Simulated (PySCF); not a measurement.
Vertical excitations of a molecule C₅H₇N from TDA-PBE/def2-SVPD (PySCF), as energy in eV (oscillator strength): 5.81 (0.003), 6.12 (0.361), 6.29 (0.033), 6.36 (0.004), 6.42 (0.038), 6.67 (0.006), 7.01 (0.009), 7.18 (0.080), 7.54 (0.005), 7.64 (0.008). Lowest triplet (TDA): 3.67 eV. The structure is a stationary point at B3LYP-D3(BJ)/def2-SVP. Other conformers were not sampled.

Q: Identify the compound among the candidates.
A) C=CCCC#N
B) CC/C=C\C#N
C) C#C/C=N/CC
D) C=C[C@@H](C)C#N

A: B, CC/C=C\C#N
